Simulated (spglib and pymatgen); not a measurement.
Here is the system:

```
Hf6Fe16Si7
1.0
    0.00000     5.75089     5.75089
    5.75089     0.00000     5.75089
    5.75089     5.75089     0.00000
Hf Fe Si
6 16 7
Direct
  0.30235   0.69765   0.69765
  0.69765   0.30235   0.30235
  0.69765   0.30235   0.69765
  0.30235   0.69765   0.30235
  0.69765   0.69765   0.30235
  0.30235   0.30235   0.69765
  0.88500   0.88500   0.88500
  0.11500   0.11500   0.11500
  0.65500   0.11500   0.11500
  0.34500   0.88500   0.88500
  0.88500   0.88500   0.34500
  0.11500   0.11500   0.65500
  0.11500   0.65500   0.11500
  0.88500   0.34500   0.88500
  0.02479   0.32507   0.32507
  0.97521   0.67493   0.67493
  0.67493   0.67493   0.97521
  0.32507   0.32507   0.02479
  0.32507   0.02479   0.32507
  0.67493   0.97521   0.67493
  0.67493   0.67493   0.67493
  0.32507   0.32507   0.32507
  0.00000   0.00000   0.50000
  0.50000   0.50000   0.00000
  0.50000   0.00000   0.00000
  0.00000   0.50000   0.50000
  0.00000   0.50000   0.00000
  0.50000   0.00000   0.50000
  0.00000   0.00000   0.00000
```

Problem. Reduce this cell to its standard setting and name the space group.

Solution. Cubic, point group m-3m, Pearson symbol cF116; the primitive cell holds 29 atoms. Sites, in one of the equivalent choices of origin:

Space group Fm-3m (No. 225); a = b = c = 11.5018 Å, α = β = γ = 90.00°

```json
[
 {"atom": "Hf", "site": "24e", "symmetry": "4m.m", "x": "0.0000", "y": "0.0000", "z": "0.3024"},
 {"atom": "Fe", "site": "32f", "symmetry": ".3m", "x": "0.1150", "y": "0.1150", "z": "0.1150"},
 {"atom": "Fe", "site": "32f", "symmetry": ".3m", "x": "0.3251", "y": "0.3251", "z": "0.3251"},
 {"atom": "Si", "site": "24d", "symmetry": "m.mm", "x": "0.0000", "y": "0.2500", "z": "0.2500"},
 {"atom": "Si", "site": "4a", "symmetry": "m-3m", "x": "0.0000", "y": "0.0000", "z": "0.0000"}
]
```

The structure is the DFT-relaxed one (GGA, GGA+U or r2SCAN) of Materials Project entry mp-640158. By spglib and pymatgen, symprec 0.01 Å.
